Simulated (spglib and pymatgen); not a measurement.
The cell below is in an arbitrary setting: basis, origin, orientation and order of atoms are not standard.

```xyz
20
Lattice="0.0000 7.9459 5.4839 0.0000 -7.9459 0.0000 5.4993 0.0000 0.0000" Properties=species:S:1:pos:R:3 pbc="T T T"
O      4.8871     4.8372     5.0704
O      0.6648    -0.7732     3.9381
O      5.1069    -7.0816     0.4786
O      2.1375    -3.1087     3.2206
O      1.0804    -4.7462     1.1962
O      3.8300    -4.7462     1.6109
O      3.4144    -0.7732     4.3528
O      0.6648     2.5018     3.9381
O      3.4144     2.5018     4.3528
O      1.0804    -1.4712     1.1962
O      2.3573     0.8643     2.3284
O      3.8300    -1.4712     1.6109
Pr     4.7742     0.8643     2.8110
Pr     5.2198    -3.1087     2.7380
Pr     2.0246     0.8643     5.4799
Pr     2.4702    -3.1087     0.0691
V      2.2474    -1.1222     2.7745
V      2.2474     2.8508     2.7745
V      4.9970    -5.0952     0.0326
V      4.9970    -1.1222     0.0326
```

Question: Find the space group, the conventional cell and the occupied Wyckoff positions.

Answer: Orthorhombic, point group mmm, Pearson symbol oP20; the primitive cell holds 20 atoms. Sites, in one of the equivalent choices of origin:

Space group Pnma (No. 62); a = 5.4993 Å, b = 7.9459 Å, c = 5.4839 Å, α = β = γ = 90.00°

| atom | site | symmetry | x | y | z |
|---|---|---|---|---|---|
| Pr | 4c | .m. | 0.4595 | 0.2500 | 0.0067 |
| V | 4a | -1 | 0.0000 | 0.0000 | 0.0000 |
| O | 8d | 1 | 0.2122 | 0.0439 | 0.2878 |
| O | 4c | .m. | 0.0200 | 0.2500 | 0.9187 |

Structure: Materials Project mp-1209329, relaxed with DFT. Worked out with spglib and pymatgen to 0.01 Å.
